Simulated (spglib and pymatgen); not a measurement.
Data:

```cif
data_CePdPt4
_chemical_formula_sum 'Ce1 Pd1 Pt4'
_space_group_name_H-M_alt 'P 1'
_space_group_IT_number 1
_cell_length_a 5.37393
_cell_length_b 5.37393
_cell_length_c 4.44986
_cell_angle_alpha 90.000
_cell_angle_beta 90.000
_cell_angle_gamma 120.000
loop_
_space_group_symop_operation_xyz
  'x, y, z'
loop_
_atom_site_label
_atom_site_type_symbol
_atom_site_fract_x
_atom_site_fract_y
_atom_site_fract_z
_atom_site_occupancy
Ce1 Ce 0.00000 0.00000 0.00000 1
Pd1 Pd 0.66667 0.33333 0.00000 1
Pt1 Pt 0.33333 0.66667 0.00000 1
Pt2 Pt 0.50062 0.49938 0.50000 1
Pt3 Pt 0.99876 0.49938 0.50000 1
Pt4 Pt 0.50062 0.00124 0.50000 1
```

**Question.** Find the space group, the conventional cell and the occupied Wyckoff positions.

**Answer.** Hexagonal, point group -6m2, Pearson symbol hP6; the primitive cell holds 6 atoms. Sites, in one of the equivalent choices of origin:

Space group P-6m2 (No. 187); a = b = 5.3739 Å, c = 4.4499 Å, α = β = 90.00°, γ = 120.00°

| atom | site | symmetry | x | y | z |
|---|---|---|---|---|---|
| Ce | 1a | -6m2 | 0.0000 | 0.0000 | 0.0000 |
| Pd | 1e | -6m2 | 0.6667 | 0.3333 | 0.0000 |
| Pt | 1c | -6m2 | 0.3333 | 0.6667 | 0.0000 |
| Pt | 3k | mm2 | 0.5006 | 0.0012 | 0.5000 |

The structure is the DFT-relaxed one (GGA, GGA+U or r2SCAN) of Materials Project entry mp-1226749. (spglib and pymatgen; tolerance 0.01 Å.)
